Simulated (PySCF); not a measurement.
Highest harmonic wavenumber (cm⁻¹) of eight silicon and germanium compounds: PBE-D3(BJ) beside PBE0-D3(BJ), computed with PySCF for isolated molecules in the bases named; differences from unrounded values. The eight are the first of their class met in an unordered collection, after screening for sound electronic states; none was chosen by its value. Each level has its own optimised geometry.

| molecule | basis | PBE0-D3(BJ) | PBE-D3(BJ) | difference |
|---|---|---|---|---|
| F2H4O3Si2, SMILES O[Si](O)(O)[SiH](F)F | def2-SVP | 3929 | 3758 | -170 |
| Ge(F)3(OH) (F3GeHO), SMILES [F][Ge]([F])([OH])[F] | def2-SVP | 3894 | 3717 | -178 |
| C₃H₆N₂Si, SMILES CC1=NC=N[SiH2]1 | def2-SVP | 3176 | 3081 | -95 |
| CH₇Cl₂NSi₂, SMILES [Si@@H](NC)(Cl)[SiH2]Cl | def2-SVP | 3630 | 3505 | -126 |
| Si(H)3(NHiPr) (C₃H₁₁NSi), SMILES CC(C)N[SiH3] | def2-SVP | 3629 | 3500 | -128 |
| C2H5NOSi, SMILES C[SiH2]N=C=O | def2-SVP | 3174 | 3088 | -86 |
| C3H7FOSi, SMILES C[SiH2][C@@H](F)C=O | def2-SVP | 3175 | 3089 | -87 |
| CH8O3Si2, SMILES CO[Si@@H](O)[SiH2]O | def2-SVP | 3926 | 3754 | -171 |

PBE-D3(BJ) lies below PBE0-D3(BJ) in 8 and above it in 0 of the eight; the mean signed difference is -130 and the largest -178 cm⁻¹.
